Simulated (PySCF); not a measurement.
Gas-phase reaction: 2 CHCl2 + C2H4 ⇌ 2 CHCl + 2 CH2Cl

Computed with PySCF and rigid-rotor harmonic-oscillator thermochemistry at 1 bar. † marks an energy on the PBE0/def2-TZVP geometry and frequencies; other levels use their own. MP2 freezes the core. Open shells (unrestricted): CHCl2 (multiplicity 2), CH2Cl (multiplicity 2); the rest are closed-shell singlets. B3LYP is the form with VWN-RPA correlation. CHCl2, CH2Cl: computed as isolated molecules; such fragments, hydroxides, amides, oligomers or adducts are transient or little studied in the gas. MP2 isn't extrapolated to the basis-set limit.

```json
[
 {"level": "B3LYP/def2-TZVP†", "ΔH°(298 K), kJ": "630"},
 {"level": "BLYP/def2-TZVP†", "ΔH°(298 K), kJ": "612"},
 {"level": "HF/def2-TZVP†", "ΔH°(298 K), kJ": "563"},
 {"level": "MP2/def2-SVP†", "ΔH°(298 K), kJ": "700"},
 {"level": "MP2/def2-TZVPP†", "ΔH°(298 K), kJ": "(withheld)"},
 {"level": "PBE/def2-SVP", "ΔH°(298 K), kJ": "686"},
 {"level": "PBE0/def2-QZVP†", "ΔH°(298 K), kJ": "(withheld)"},
 {"level": "PBE0/def2-SVP†", "ΔH°(298 K), kJ": "693"},
 {"level": "r2SCAN/def2-TZVP†", "ΔH°(298 K), kJ": "(withheld)"},
 {"level": "LDA/def2-TZVP†", "ΔH°(298 K), kJ": "(withheld)"}
]
```

Problem. What belongs in the gaps?

Solution. 
- MP2/def2-TZVPP†, ΔH°(298 K), kJ: 678
- PBE0/def2-QZVP†, ΔH°(298 K), kJ: 664
- r2SCAN/def2-TZVP†, ΔH°(298 K), kJ: 662
- LDA/def2-TZVP†, ΔH°(298 K), kJ: 742
